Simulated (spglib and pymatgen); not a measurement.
Space group F-43m (No. 216); a = b = c = 7.306 Å, α = β = γ = 90.00°

```tsv
atom	site	symmetry	x	y	z
Tb	4b	-43m	0.5000	0.5000	0.5000
Ho	4c	-43m	0.2500	0.2500	0.2500
Fe	16e	.3m	0.8750	0.8750	0.8750
```

Question: Decompose the zone-centre vibrations into irreducible representations and say which are IR or Raman active.

Answer: Point group -43m, 6 atoms in the primitive cell, 18 modes. Γ = A1 + E + T1 + 4T2. Acoustic: T2. IR active: 3T2. Raman active: A1 + E + 3T2. Silent: T1. (Labels as in phonopy's character tables, standard setting.)

Question: State what symmetry allows for the dielectric, piezoelectric and elastic tensors.

Answer: 
| Item | Result |
|---|---|
| Point group | -43m |
| Centre of inversion | no |
| Chiral (Sohncke) group | no |
| Spontaneous polarisation | forbidden |
| Dielectric tensor | 1 independent; non-zero ε11, ε22, ε33 |
| Piezoelectric tensor | 1 independent; non-zero d14, d25, d36 |
| Elastic tensor | 3 independent; non-zero C11, C12, C13, C22, C23, C33, C44, C55, C66 |

(Cartesian frame: a along x, b in the xy plane; Voigt indices.)

Structure: Materials Project mp-1217473, relaxed with DFT. (spglib and pymatgen; tolerance 0.01 Å.)
